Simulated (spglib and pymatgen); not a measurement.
Ce₂SbO₂ in C2/m

Space group C2/m (No. 12); a = 5.677 Å, b = 5.665 Å, c = 6.819 Å, α = γ = 90.00°, β = 113.06°

```
atom  site  symmetry       x       y       z
----  ----  --------  ------  ------  ------
Ce      4i         m  0.1621  0.5000  0.3090
Sb      2a       2/m  0.0000  0.0000  0.0000
O       4h         2  0.5000  0.2499  0.5000
```

Q: Decompose the zone-centre vibrations into irreducible representations and say which are IR or Raman active.

A: Point group 2/m, 5 atoms in the primitive cell, 15 modes. Γ = 3Ag + 3Bg + 3Au + 6Bu. Acoustic: Au + 2Bu. IR active: 2Au + 4Bu. Raman active: 3Ag + 3Bg. Silent: none. (Labels as in phonopy's character tables, standard setting.)

Structure: Materials Project mp-685137, relaxed with DFT. By spglib and pymatgen, symprec 0.01 Å.
